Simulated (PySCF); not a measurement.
Gas-phase reaction: GeCl₄ + 4 CH₂Cl + C₄H₈ (isobutene) ⇌ Ge(CH₃)₄ + 4 CHCl₂

Computed with PySCF (xtb for GFN2) and rigid-rotor harmonic-oscillator thermochemistry at 1 bar. † marks an energy on the PBE0/def2-TZVP geometry and frequencies; other levels use their own. MP2 and CCSD(T) freeze the core. 6-31G* has spherical d functions here. Open shells (unrestricted): CH₂Cl (multiplicity 2), CHCl₂ (multiplicity 2); the rest are closed-shell singlets. GFN2 has no spin-polarisation term. B3LYP is the form with VWN-RPA correlation. Ge: all electrons, no relativistic terms. CH₂Cl, CHCl₂: computed as isolated molecules; such fragments, hydroxides, amides, oligomers or adducts are transient or little studied in the gas. MP2 isn't extrapolated to the basis-set limit. CCSD(T) isn't extrapolated to the basis-set limit. Warning, point group unlike the PBE0 one: CH₂Cl (B3LYP/6-31G*).

```
level               ΔH°(298 K), kJ
------------------  --------------
B3LYP/6-31G*            (withheld)
B3LYP/def2-TZVP†               313
BLYP/def2-TZVP†         (withheld)
CCSD(T)/def2-SVP†              342
GFN2-xTB                       384
MP2/def2-SVP†           (withheld)
MP2/def2-TZVPP†         (withheld)
PBE0/def2-TZVP                 282
ωB97M-V/def2-TZVP†             300
```

**Question.** Complete the blanks.

**Answer.** 
- B3LYP/6-31G*, ΔH°(298 K), kJ: 317
- BLYP/def2-TZVP†, ΔH°(298 K), kJ: 302
- MP2/def2-SVP†, ΔH°(298 K), kJ: 340
- MP2/def2-TZVPP†, ΔH°(298 K), kJ: 303
